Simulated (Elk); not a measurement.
**Optical conductivity and Kerr rotation of MgCr3N**

Wanted: σ_xx, σ_xy and the Kerr angle of MgCr3N with spin–orbit coupling.

Method: PBE; all-electron APW+lo, Dirac cores, scalar-relativistic bands with second-variational spin-orbit coupling, in Elk 11.2.3 (patched build).

Most raw output is cut from this account.

## (1) Set-up

It takes space group Pm-3m (No. 221, cubic). The conventional cell has a = 4.014 Å, b = 4.014 Å, c = 4.014 Å, α = 90.00°, β = 90.00°, γ = 90.00°. Mg has 12 Cr at 2.84 Å nearest. Nearest to Cr lie 2 N at 2.01 Å. Nearest to N lie 6 Cr at 2.01 Å. invented: MgNi3C (Pm-3m) with N for C, Cr for Ni. Farther neighbours and most contacts between anions are not listed.

The cell is a made-up one and need not be a known phase.

## (2) Self-consistent run

In a ferromagnet the Kerr effect comes from exchange splitting and spin–orbit coupling together. The parallel order is imposed here; no other order was tried.

In this input [111] lies along z, the axis of the moments and of the light.

Moments are seeded by fields in the spheres (the last three columns under atoms), set against the wanted direction and reduced each loop.

Input file elk.in:

```
tasks
  0
  15
  33
  73

xctype
  20

rgkmax
  7.0

nempty
  14

swidth
  0.002

reducebf
  0.5

epsengy
  1e-05

maxscl
  100

lmaxi
  3

spinpol
  .true.

spinorb
  .true.

cmagz
  .true.

sppath
  './'

avec
  5.98202467086 -1.60287867966 4.37914599120
  -1.60287867966 5.98202467086 4.37914599120
  -4.37914599120 -4.37914599120 4.37914599120

atoms
  3
  'Mg.in'
  1
  0.0000000000 0.0000000000 0.0000000000   0.000000 0.000000 0.000000
  'Cr.in'
  3
  0.0000000000 0.5000000000 0.5000000000   0.000000 0.000000 -0.187500
  0.5000000000 0.0000000000 0.5000000000   0.000000 0.000000 -0.187500
  0.5000000000 0.5000000000 0.0000000000   0.000000 0.000000 -0.187500
  'N.in'
  1
  0.5000000000 0.5000000000 0.5000000000   0.000000 0.000000 0.000000

ngridk
  6 6 6

plot3d
  0 0 0
  1 0 0
  0 1 0
  0 0 1
  21 21 21
```

The run is started by

```sh
$ OMP_NUM_THREADS=4 elk
```

Elapsed: 7.8 min, on 4 threads of Arm Neoverse V2, shared host; peak memory 0.44 GiB.

Spin moment in the muffin-tin sphere by atom:

```tsv
atom	spin moment in the muffin-tin sphere (μB)
Mg1	-0.04
Cr2	1.77
Cr3	1.77
Cr4	1.77
N5	-0.11
```

This step gave:

* density of states at the Fermi level: 4.627 states/eV/cell
* moment between the spheres: 0.5083 μB
* magnetization: 5.657 μB
* final state: ferromagnetic

After 25 cycles the largest moment stands at 1.77 μB.

Orbital moment <L> in the sphere by atom:

```tsv
atom	x (μB)	y (μB)	z (μB)	size
Mg1	0.0000	0.0000	-0.0005	0.0005
Cr2	-0.0114	0.0030	-0.0022	0.0120
Cr3	0.0031	-0.0114	-0.0022	0.0120
Cr4	0.0083	0.0084	-0.0022	0.0120
N5	0.0000	0.0000	0.0003	0.0003
```

## (3) States and momentum matrix elements on a finer mesh

Optical spectra need more k points than the density, so the states are solved once on a finer mesh in the saved potential.

Input file elk.in:

```
tasks
  1
  120

xctype
  20

rgkmax
  7.0

nempty
  14

swidth
  0.002

reducebf
  0.5

epsengy
  1e-05

maxscl
  1

lmaxi
  3

spinpol
  .true.

spinorb
  .true.

cmagz
  .true.

sppath
  './'

avec
  5.98202467086 -1.60287867966 4.37914599120
  -1.60287867966 5.98202467086 4.37914599120
  -4.37914599120 -4.37914599120 4.37914599120

atoms
  3
  'Mg.in'
  1
  0.0000000000 0.0000000000 0.0000000000   0.000000 0.000000 0.000000
  'Cr.in'
  3
  0.0000000000 0.5000000000 0.5000000000   0.000000 0.000000 -0.000187
  0.5000000000 0.0000000000 0.5000000000   0.000000 0.000000 -0.000187
  0.5000000000 0.5000000000 0.0000000000   0.000000 0.000000 -0.000187
  'N.in'
  1
  0.5000000000 0.5000000000 0.5000000000   0.000000 0.000000 0.000000

ngridk
  10 10 10
```

The run is started by

```sh
$ OMP_NUM_THREADS=4 elk
```

Elapsed: 3 min, on 4 threads; peak memory 0.95 GiB; 12 min of CPU time.

This step gave:

* magnetization: 5.636 μB
* largest moment: 1.761 μB

## (4) Optics with a broadening of 0.11 eV

The broadening stands for the lifetime of the excited states; it lowers and widens the peaks.

Changes to elk.in since step 3:

```diff
@@ -1,4 +1,4 @@
 tasks
-  1
-  120
+  121
+  122
 
@@ -14,3 +14,3 @@
 swidth
-  0.002
+  0.004
 
@@ -23,3 +23,3 @@
 maxscl
-  1
+  100
 
@@ -36,2 +36,5 @@
   .true.
+
+intraband
+  .false.
 
@@ -61 +64,10 @@
   10 10 10
+
+wplot
+  240 100 0
+  0.00000 0.30000
+
+optcomp
+  1 1
+  1 2
+  3 3
```

The run is started by

```sh
$ OMP_NUM_THREADS=4 elk
```

It took 82 s on 4 threads; peak memory 0.06 GiB; 5.5 min of CPU time.

Intraband term left out, so in a metal the low energies lack the Drude part. Table of polar Kerr angle by photon energy; values in degrees:

```tsv
photon energy (eV)	rotation	ellipticity
0.00	0	0
0.25	0.352	0.108
0.50	0.243	0.137
0.75	0.161	0.161
1.00	0.0529	0.164
1.25	0.0609	0.114
1.50	-0.0291	0.0429
1.75	0.0928	-0.0178
2.00	0.122	0.0409
2.25	0.0765	-0.0236
2.50	0.117	-0.00600
2.75	0.157	0.0453
3.00	0.117	0.0373
3.25	0.153	0.0680
3.50	0.0804	-0.0383
3.75	0.251	0.0232
4.00	0.217	0.110
4.25	0.171	0.261
4.50	0.0844	0.286
4.75	-0.100	0.262
5.00	-0.117	0.00592
5.25	0.0584	0.0472
5.50	-0.0258	0.0523
5.75	0.0147	0.0243
6.00	0.0427	-0.00957
6.25	0.0320	0.0300
6.50	-0.0101	0.0110
6.75	0.00320	-0.0455
7.00	0.0946	-0.0756
7.25	0.152	-0.132
7.50	0.280	0.0486
7.75	0.152	0.119
8.00	0.139	0.148
```

Intraband term left out, so in a metal the low energies lack the Drude part. Table of optical conductivity by photon energy:

```tsv
photon energy (eV)	Re sigma xx (S/cm)	Im sigma xx (S/cm)	Re sigma xy (S/cm)	Im sigma xy (S/cm)	Re sigma zz (S/cm)	Im sigma zz (S/cm)
0.00	2303	0	-193	0	2273	0
0.25	2390	-781	-116	-79.8	2381	-799
0.50	2852	-1366	-86.4	-61.8	2852	-1375
0.75	3677	-1818	-67.4	-79.9	3682	-1827
1.00	4407	-1928	-13.7	-85.8	4406	-1933
1.25	5393	-1688	-12.9	-72.9	5397	-1685
1.50	6238	-921	29.1	-13.2	6233	-927
1.75	5795	547	-36.0	-31.2	5800	544
2.00	5137	749	-13.8	-49.3	5141	752
2.25	4704	179	-22.6	-12.6	4703	181
2.50	5492	248	-32.6	-31.7	5488	249
2.75	5281	940	-15.7	-55.7	5282	940
3.00	4714	1334	-3.71	-36.0	4713	1333
3.25	4574	752	-7.38	-43.2	4573	752
3.50	5329	863	-24.3	-14.6	5326	859
3.75	4315	1486	-14.7	-57.5	4316	1486
4.00	4280	1017	-1.42	-52.9	4279	1015
4.25	4015	712	22.9	-54.2	4013	711
4.50	4258	797	38.8	-45.6	4257	796
4.75	4237	-59.3	46.8	-26.5	4234	-61.0
5.00	5183	-500	25.8	15.0	5182	-501
5.25	6672	695	-0.0248	-26.9	6671	689
5.50	5896	1805	17.9	1.03	5897	1804
5.75	6223	2242	6.09	-7.20	6223	2237
6.00	5484	2774	-4.50	-11.8	5486	2772
6.25	4803	3278	8.10	-7.85	4806	3277
6.50	4212	2904	2.18	2.19	4213	2905
6.75	4149	2756	-8.83	-0.718	4149	2756
7.00	3999	2843	-13.1	-18.3	3998	2843
7.25	3779	2691	-20.9	-26.3	3778	2688
7.50	3543	2585	9.54	-41.5	3545	2585
7.75	3546	2332	16.1	-21.8	3547	2332
8.00	3490	2490	21.2	-18.9	3490	2490
```

## (5) Optics with a broadening of 0.30 eV

Changes to elk.in since step 4:

```diff
@@ -14,3 +14,3 @@
 swidth
-  0.004
+  0.011
```

The run is started by

```sh
$ OMP_NUM_THREADS=4 elk
```

Run time: 82 s. Hardware: 4 threads; peak memory 0.06 GiB.

Intraband term left out, so in a metal the low energies lack the Drude part. Table of polar Kerr angle by photon energy; values in degrees:

```tsv
photon energy (eV)	rotation	ellipticity
0.0	0	0
0.2	0.213	-0.0500
0.4	0.229	0.0343
0.6	0.200	0.0824
0.8	0.159	0.107
1.0	0.113	0.108
1.2	0.0823	0.0892
1.4	0.0589	0.0643
1.6	0.0596	0.0242
1.8	0.0857	0.00903
2.0	0.0986	0.0153
2.2	0.100	0.0122
2.4	0.113	0.00976
2.6	0.125	0.0171
2.8	0.128	0.0304
3.0	0.126	0.0351
3.2	0.127	0.0397
3.4	0.123	0.0360
3.6	0.149	0.0276
3.8	0.178	0.0609
4.0	0.178	0.106
4.2	0.155	0.154
4.4	0.105	0.182
4.6	0.0420	0.186
4.8	-0.0183	0.144
5.0	-0.0235	0.0759
5.2	0.0101	0.0517
5.4	0.0164	0.0542
5.6	0.0158	0.0423
5.8	0.0218	0.0315
6.0	0.0318	0.0243
6.2	0.0352	0.0264
6.4	0.0283	0.0197
6.6	0.0288	-0.00273
6.8	0.0481	-0.0268
7.0	0.0828	-0.0378
7.2	0.125	-0.0354
7.4	0.172	0.00352
7.6	0.173	0.0669
7.8	0.145	0.102
8.0	0.118	0.121
```

## (6) Another try

An input with a fault is tried, to see how the program answers.

Changes to elk.in since step 2:

```diff
@@ -2,5 +2,2 @@
   0
-  15
-  33
-  73
 
@@ -25,3 +22,3 @@
 maxscl
-  100
+  75
 
@@ -38,2 +35,6 @@
   .true.
+
+dft+u
+  1 1
+  9 2 0.15 0.03
 
@@ -63,8 +64 @@
   6 6 6
-
-plot3d
-  0 0 0
-  1 0 0
-  0 1 0
-  0 0 1
-  21 21 21
```

The run is started by

```sh
$ OMP_NUM_THREADS=4 elk
```

Run time: 0.01 s. Hardware: 4 threads; peak memory 0.05 GiB.

The run ended with an error.

The program's message: “Error(readinput): invalid species number in dft+u block : 9”

The fault put into the input: a U on a species that isn't there.

The first number of the line is the species' place in the list of atoms.

## (7) The strongest peak

The largest local extreme of the rotation above 1.5 eV, for majority spin along +z:

```tsv
broadening (eV)	energy (eV)	rotation (°)	ellipticity (°)	rotation at 1.96 eV (°)
0.11	7.42	0.284	-0.021	0.133
0.30	3.88	0.181	0.079	0.098
```

## (8) Outcome

| Quantity | Value |
| --- | --- |
| net spin moment | 5.66 μB a cell |
| strongest peak above 1.5 eV | 0.28° at 7.4 eV |
| rotation at 1.96 eV | 0.13° |

**Reading.** Above 1.5 eV the rotation peaks at 7.42 eV, with 0.28° for majority spin along +z at a broadening of 0.11 eV. The run's majority spin points along +z; the magnetisation points the other way, and the angle changes sign with it. The intraband (Drude) term is left out, which matters in a metal: most under about 1.5 eV, and higher wherever the diagonal response is small. Between 0.3 and 1.5 eV the same spectrum reaches a larger 0.30° at 0.31 eV, where it is less sure. Which peak is strongest changes with the broadening. These are independent-particle spectra on a 10×10×10 mesh, not shown converged. With a GGA and lmaxo under 10 this build's totals carry angular errors that reach some ten meV an atom in oxides, so smaller differences are in doubt.

[Logs and program files are shortened in this print: banners, set-up blocks, solver, clock and traceback lines can be left out without a mark of their own.]

[Logs are printed without paths, hosts, clocks, repeated set-up lines and the standing remarks that a program may print on its own settings, such as how far it seeks lower states.]

[Hosts, paths, dates, database ids (printed as entryN), source tags and the programs' standing remarks are cut or masked in the printed files.]

[Where a cell is said to come from a database of computed structures, the database is the Materials Project.]
